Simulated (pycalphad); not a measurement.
Source of the numbers: pycalphad with the COST 507 light-alloy database (1999); pressure 1 atm. These are 1990s assessments: newer ones move some temperatures and phases. Kinetics are ignored, which matters at the lower temperatures.

Question: How does the equilibrium phase assembly of Fe-48.45Mn (at.%) change on cooling from 2050 K to 530 K?

Answer: 
```csv
T (K),phases above,phases below
1605.8,liquid,fcc + liquid
1586.4,fcc + liquid,fcc
679.1,fcc,α-Mn + fcc
```
Changes were sought between steps of 40 K, so a narrower field can be missed.
